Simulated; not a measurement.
# Gate voltage at the highest density: 1T-SnTe2 monolayer

A layer charged from two gates alike needs a voltage that grows with the carrier density; the slope is e over the total capacitance.

Set-up. Plane waves with PAW datasets (the program's set soft_2), PBE-D3(BJ); isolated slab, charged sheets 5 Å from the outer atoms behind model barriers, atoms held, Fermi-Dirac smearing of 0.02585 eV. The voltage is that of the gates (their mean) against the layer's Fermi level, from the uncharged case, which has no gap over 0.05 eV.

```tsv
run	added electrons (10¹³ per cm²)	gate voltage (V)
run 1	1.00	0.34
run 2	3.00	1.03
run 3	6.00	2.05
run 4	10.00	?
```

Q: Estimate the withheld value from the rows shown.

A least-squares line through the 3 rows shown has slope 0.3418 and intercept 0.0007; no row lies more than 0.01 V off it. The capacitance is 1.602/0.3418 = 4.69 µF/cm², against 3.54 µF/cm² for plates 5 Å apart in vacuum on both sides; it is the larger, as where the added charge has its centre outside the outer atoms (not examined here). At 10.00 it gives 0.3418 × 10.00 + 0.0007 = 3.42 V, beyond the rows fitted. Rounding and scatter of the rows alone allow about ±0.013 V there.

The run itself gives 3.39 V: a miss of −0.03 V, or 0.9 % of the value. The capacitance rises a little towards the highest density.

Caveats: The gates are model sheets, not atoms, and low densities sample few k-points. Spin-orbit coupling is left out, which changes the bands of elements this heavy.

Wall times in the study that this comes from, which may hold more runs than are used here (PBE-D3(BJ), SnTe2, 3 atoms, cutoff 420 eV), all on 4 threads of Intel Xeon Platinum 8559C (Emerald Rapids), shared host:

| run | charge | k-mesh | wall time |
| --- | --- | --- | --- |
| cell relaxation | 0 | 12×12×1 | 17 s |
| SCF, bands and DOS | 0 | 42×42×1 | 34 s |
| SCF | -0.01433 | 42×42×1 | 36 s |
| SCF | -0.042992 | 42×42×1 | 36 s |
| SCF | -0.085986 | 42×42×1 | 33 s |
| SCF | -0.14331 | 42×42×1 | 33 s |
| SCF | +0.01433 | 42×42×1 | 33 s |
| SCF | +0.042992 | 42×42×1 | 34 s |
| SCF, bands and DOS | +0.085986 | 42×42×1 | 38 s |
| SCF, bands and DOS | +0.14331 | 42×42×1 | 39 s |

[Logs are printed without paths, hosts, clocks, repeated set-up lines and the standing remarks that a program may print on its own settings, such as how far it seeks lower states.]
